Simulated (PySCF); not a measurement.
Gas-phase reaction: 2 IF5 + Cl2 → 2 ICl + 5 F2

Computed with PySCF and rigid-rotor harmonic-oscillator thermochemistry at 1 bar. † marks an energy on the PBE0/def2-TZVP geometry and frequencies; other levels use their own. MP2 and CCSD(T) freeze the core. All species are closed-shell singlets. I: scalar-relativistic def2 core potential, no spin-orbit coupling. MP2 isn't extrapolated to the basis-set limit; its ΔH°(298 K) is 1417.0 kJ in def2-SVP and 1735.2 kJ in def2-TZVPP. CCSD(T) isn't extrapolated to the basis-set limit; its ΔH°(298 K) is 1242.7 kJ in def2-SVP and 1591.4 kJ in def2-TZVPP. The harmonic model lacks anharmonicity and excited electronic states, which grow with temperature; levels with a mode under 35 cm⁻¹ are left out.

```
level                ΔE electronic, kJ  ΔH°(298 K), kJ  ΔS°(298 K), J/K  ΔG°(600 K), kJ
-------------------  -----------------  --------------  ---------------  --------------
CCSD(T)/def2-SVP†                 1257            1243              606             883
CCSD(T)/def2-TZVPP†               1605            1591              606            1231
HF/def2-TZVP†                     1546            1533              606            1173
MP2/def2-SVP†                     1431            1417              606            1057
PBE/def2-TZVP†                    1728            1714              606            1354
PBE0/def2-SVP†                    1413            1399              606            1040
PBE0/def2-TZVP                    1715            1702              606            1342
r2SCAN/def2-TZVP†                 1811            1798              606            1438
ωB97X-V/def2-TZVP†                1710            1696              606            1336
```
ΔH° is lowest at CCSD(T)/def2-SVP† and highest at r2SCAN/def2-TZVP†. No reference value is set beside these.
